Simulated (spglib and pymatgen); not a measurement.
# La$_{3}$AlN: one structure

Space group Pm-3m (No. 221); a = b = c = 5.0975 Å, α = β = γ = 90.00°

```
atom  site  symmetry       x       y       z
----  ----  --------  ------  ------  ------
La      3c    4/mm.m  0.0000  0.5000  0.5000
Al      1a      m-3m  0.0000  0.0000  0.0000
N       1b      m-3m  0.5000  0.5000  0.5000
```

Question: List the strongest reflections for Cu Kα radiation (λ = 1.54184 Å).

Answer: Simulated powder pattern, Cu Kα, λ = 1.54184 Å (kinematic, ideal powder, no thermal factors, no anomalous dispersion; the 30 strongest lines at most, above 1 %, up to 2θ = 90°):

| 2θ (°) | I/Imax (%) | hkl |
|---|---|---|
| 17.40 | 25 | (100) |
| 24.70 | 12 | (110) |
| 30.37 | 100 | (111) |
| 35.21 | 58 | (200) |
| 39.53 | 12 | (210) |
| 43.49 | 5.8 | (211) |
| 50.65 | 40 | (220) |
| 53.96 | 5.9 | (221)+(300) |
| 57.14 | 2.7 | (310) |
| 60.21 | 43 | (311) |
| 63.19 | 14 | (222) |
| 66.09 | 2.5 | (320) |
| 68.93 | 3.1 | (321) |
| 74.45 | 6.3 | (400) |
| 77.15 | 3.3 | (410)+(322) |
| 79.83 | 1.6 | (411)+(330) |
| 82.48 | 18 | (331) |
| 85.12 | 18 | (420) |
| 87.74 | 2.5 | (421) |

The structure is the DFT-relaxed one (GGA, GGA+U or r2SCAN) of Materials Project entry mp-4505. Worked out with spglib and pymatgen to 0.01 Å.
